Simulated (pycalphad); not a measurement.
Effect of Ti content in Al-Ti

Source of the numbers: pycalphad with the COST 507 light-alloy database (1999); pressure 1 atm. These are 1990s assessments: newer ones move some temperatures and phases. Amounts are mole fractions of atoms.

```
alloy              liquidus (°C)  first solid  solidus (°C)            phases at 927 °C
-----------------  -------------  -----------  ------------  --------------------------
Al-30.52Ti (at.%)           1378      AL11TI5          1373  AL2TI 0.65, AL3M_D022 0.35
Al-40.7Ti (at.%)            1433         ALTI          1410                   ALTI 1.00
Al-61.05Ti (at.%)           1646          bcc          1599    ALM_D019 0.91, ALTI 0.09
Al-81.4Ti (at.%)               …          bcc             …                           …
```

### Question
Complete the blanks.

### Answer

- Al-81.4Ti (at.%), liquidus (°C): 1715
- Al-81.4Ti (at.%), solidus (°C): 1715
- Al-81.4Ti (at.%), phases at 927 °C: hcp 0.85, ALM_D019 0.15

Database names, with the compositions (at.%) that they take in these runs: AL11TI5: Al 68 Ti 32; AL3M_D022: Al 73-75 Ti 25-27; AL2TI: Al 67 Ti 33; ALTI: Al 49-59 Ti 41-51; ALM_D019: Ti 61-79 Al 21-39.
